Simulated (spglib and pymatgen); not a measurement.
Space group Cmcm (No. 63); a = 4.693 Å, b = 10.060 Å, c = 4.680 Å, α = β = γ = 90.00°

```csv
atom,site,symmetry,x,y,z
Li,4c,m2m,0.0000,0.2427,0.2500
Li,4c,m2m,0.0000,0.5895,0.2500
In,4c,m2m,0.0000,0.0873,0.7500
```

Q: Which lines does a powder of this crystal give with Mo Kα radiation (λ = 0.71073 Å)?

A: Simulated powder pattern, Mo Kα, λ = 0.71073 Å (kinematic, ideal powder, no thermal factors, no anomalous dispersion; the 30 strongest lines at most, above 1 %, up to 2θ = 45°):

| 2θ (°) | d (Å) | I/Imax (%) | hkl |
|---|---|---|---|
| 8.10 | 5.030 | 20 | (020) |
| 9.59 | 4.253 | 100 | (110) |
| 11.91 | 3.426 | 64 | (021) |
| 12.97 | 3.147 | 37 | (111) |
| 16.25 | 2.515 | 6.6 | (040) |
| 17.34 | 2.357 | 81 | (131) |
| 17.42 | 2.347 | 20 | (200) |
| 17.47 | 2.340 | 20 | (002) |
| 18.46 | 2.215 | 18 | (041) |
| 19.24 | 2.127 | 4.8 | (220) |
| 19.29 | 2.121 | 4.8 | (022) |
| 19.96 | 2.050 | 31 | (112) |
| 21.15 | 1.936 | 28 | (221) |
| 22.16 | 1.849 | 13 | (150) |
| 24.47 | 1.677 | 7.5 | (060) |
| 24.77 | 1.657 | 15 | (202) |
| 25.49 | 1.611 | 14 | (241) |
| 26.58 | 1.546 | 6.7 | (310) |
| 27.60 | 1.490 | 6.4 | (023) |
| 28.36 | 1.451 | 12 | (152) |
| 30.20 | 1.364 | 7.8 | (260) |
| 30.23 | 1.363 | 7.8 | (062) |
| 30.37 | 1.357 | 16 | (331) |
| 30.43 | 1.354 | 15 | (133) |
| 31.27 | 1.318 | 4.8 | (171) |
| 31.99 | 1.290 | 7.5 | (312) |
| 32.82 | 1.258 | 7.4 | (223) |
| 35.10 | 1.179 | 9.4 | (262) |
| 39.21 | 1.059 | 6.2 | (191) |
| 39.60 | 1.049 | 6.3 | (333) |

Coordinates from mp-31324 of the Materials Project (computed, not measured). By spglib and pymatgen, symprec 0.01 Å.
